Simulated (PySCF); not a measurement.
Gas-phase reaction: 3 InH₃ + 3 HCl + 2 C₃H₆ (propylene) = 3 InH₂Cl + 3 C₂H₆

Method: PySCF energies (xtb for GFN2) plus ideal-gas RRHO corrections (1 bar). † marks an energy on the PBE0/def2-TZVP geometry and frequencies; other levels use their own. CCSD(T) freezes the core. All species are closed-shell singlets. In: scalar-relativistic def2 core potential, no spin-orbit coupling. InH₃, InH₂Cl: computed as isolated molecules; such fragments, hydroxides, amides, oligomers or adducts are transient or little studied in the gas. CCSD(T) isn't extrapolated to the basis-set limit.

```tsv
level	ΔH°(298 K), kJ
BLYP/def2-TZVP†	-602
CCSD(T)/def2-SVP†	[?]
CCSD(T)/def2-TZVPP†	-625
GFN2-xTB	-756
PBE0/def2-QZVP†	[?]
PBE0/def2-SVP†	[?]
ωB97X-V/def2-TZVP†	-664
```

**Question.** What belongs in the gaps?

**Answer.** 
- CCSD(T)/def2-SVP†, ΔH°(298 K), kJ: -630
- PBE0/def2-QZVP†, ΔH°(298 K), kJ: -658
- PBE0/def2-SVP†, ΔH°(298 K), kJ: -681
